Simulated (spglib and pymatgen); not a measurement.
Space group Cmcm (No. 63); a = 7.3252 Å, b = 10.0985 Å, c = 9.3175 Å, α = 90.00°, β = 90.00°, γ = 90.00°

```
atom  site  symmetry       x       y       z
----  ----  --------  ------  ------  ------
Sc      4c       m2m  0.0000  0.4785  0.2500
Cd      8g       ..m  0.2019  0.1991  0.2500
Cd      8f       m..  0.0000  0.7088  0.0179
Cd      8e       2..  0.2098  0.0000  0.0000
Cd      4c       m2m  0.0000  0.0872  0.7500
```

Q: List the spots of the zero-order Laue zone for the beam along [101].

A: one of each Friedel pair, out to 0.71 1/Å (kinematic intensities, thin crystal, no double diffraction; above 0.5 % of the strongest):

| hkl | g (1/Å) | d (Å) | I (%) |
|---|---|---|---|
| 1 3 -1 | 0.344 | 2.906 | 2.9 |
| 1 -3 -1 | 0.344 | 2.906 | 2.9 |
| 040 | 0.396 | 2.525 | 38 |
| 2 2 -2 | 0.400 | 2.501 | 100 |
| 2 -2 -2 | 0.400 | 2.501 | 100 |
| 3 1 -3 | 0.530 | 1.886 | 3.2 |
| 3 -1 -3 | 0.530 | 1.886 | 3.2 |
| 060 | 0.594 | 1.683 | 6.6 |
| 4 0 -4 | 0.695 | 1.440 | 30 |
| 1 7 -1 | 0.715 | 1.399 | 2.2 |
| 1 -7 -1 | 0.715 | 1.399 | 2.2 |

Structure: Materials Project mp-31502, relaxed with DFT. By spglib and pymatgen, symprec 0.01 Å.
